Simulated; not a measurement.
Space group I4₁32 (No. 214); a = 8.094 Å, b = 8.094 Å, c = 8.094 Å, α = 90.00°, β = 90.00°, γ = 90.00°

```csv
atom,site,symmetry,x,y,z
Sb,8a,.32,0.1250,0.1250,0.1250
```

Question: Generate every atomic position in the conventional cell.

Answer: 8 atoms, in fractional coordinates:

| atom | x | y | z |
|---|---|---|---|
| Sb | 0.1250 | 0.1250 | 0.1250 |
| Sb | 0.1250 | 0.8750 | 0.3750 |
| Sb | 0.3750 | 0.1250 | 0.8750 |
| Sb | 0.3750 | 0.8750 | 0.6250 |
| Sb | 0.6250 | 0.3750 | 0.8750 |
| Sb | 0.6250 | 0.6250 | 0.6250 |
| Sb | 0.8750 | 0.3750 | 0.1250 |
| Sb | 0.8750 | 0.6250 | 0.3750 |

Relaxed structure: PBE, not spin-polarised, no dispersion term. These elements were put into this structure type; it need not be a real phase. (spglib and pymatgen; tolerance 0.01 Å.)
